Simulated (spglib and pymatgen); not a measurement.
## Ga3(Ni10B3)2: one structure

A powder of Ga₃(Ni₁₀B₃)₂ is cubic.

Simulated powder pattern, Mo Kα, λ = 0.71073 Å (kinematic, ideal powder, no thermal factors, no anomalous dispersion; the 18 strongest lines at most, above 1 %, up to 2θ = 45°):

| 2θ (°) | I/Imax (%) |
|---|---|
| 15.71 | 4.5 |
| 17.58 | 24 |
| 19.27 | 32 |
| 20.45 | 100 |
| 22.29 | 23 |
| 23.32 | 25 |
| 23.66 | 12 |
| 25.89 | 3.7 |
| 26.20 | 7.8 |
| 31.72 | 5.2 |
| 32.73 | 7.5 |
| 33.70 | 25 |
| 34.42 | 14 |
| 35.58 | 4.9 |
| 36.27 | 6.7 |
| 38.04 | 3.6 |
| 39.11 | 16 |
| 39.74 | 9.1 |

Question: Assign Miller indices and find the cell.

Answer: With 1/d² = (h² + k² + l²)/a², the values of sin²θ stand in the ratios 16 : 20 : 24 : 27 : 32 : 35 : 36 : 43 : 44 : 64 : 68 : 72 : 75 : 80 : 83 : 91 : 96 : 99. Centring F, a = 10.4019 Å, b = 10.4019 Å, c = 10.4019 Å, α = 90.00°, β = 90.00°, γ = 90.00°. Lines: 15.71° (400), 17.58° (420), 19.27° (422), 20.45° (333)+(511), 22.29° (440), 23.32° (531), 23.66° (600)+(442), 25.89° (533), 26.20° (622), 31.72° (800), 32.73° (644)+(820), 33.70° (660)+(822), 34.42° (751)+(555), 35.58° (840), 36.27° (911)+(753), 38.04° (931), 39.11° (844), 39.74° (933)+(771). The structure behind the pattern has space group Fm-3m (No. 225); the lines alone need not fix it.

Coordinates from mp-977324 of the Materials Project (computed, not measured). Worked out with spglib and pymatgen to 0.01 Å.
